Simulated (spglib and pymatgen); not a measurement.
Space group P2₁2₁2₁ (No. 19); a = 5.582 Å, b = 6.001 Å, c = 10.054 Å, α = β = γ = 90.00°

```tsv
atom	site	symmetry	x	y	z
Na	4a	1	0.3457	0.1637	0.2842
Na	4a	1	0.8833	0.1132	0.0824
P	4a	1	0.1134	0.0568	0.5340
P	4a	1	0.1531	0.6794	0.1166
```

Q: List all atoms of the conventional cell.

A: 16 atoms, in fractional coordinates:

```
atom       x       y       z
----  ------  ------  ------
Na    0.1543  0.8363  0.7842
Na    0.3457  0.1637  0.2842
Na    0.6543  0.6637  0.2158
Na    0.8457  0.3363  0.7158
Na    0.1167  0.6132  0.4176
Na    0.3833  0.3868  0.9176
Na    0.6167  0.8868  0.5824
Na    0.8833  0.1132  0.0824
P     0.1134  0.0568  0.5340
P     0.3866  0.9432  0.0340
P     0.6134  0.4432  0.4660
P     0.8866  0.5568  0.9660
P     0.1531  0.6794  0.1166
P     0.3469  0.3206  0.6166
P     0.6531  0.8206  0.8834
P     0.8469  0.1794  0.3834
```

The structure is the DFT-relaxed one (GGA, GGA+U or r2SCAN) of Materials Project entry mp-7440. Worked out with spglib and pymatgen to 0.01 Å.
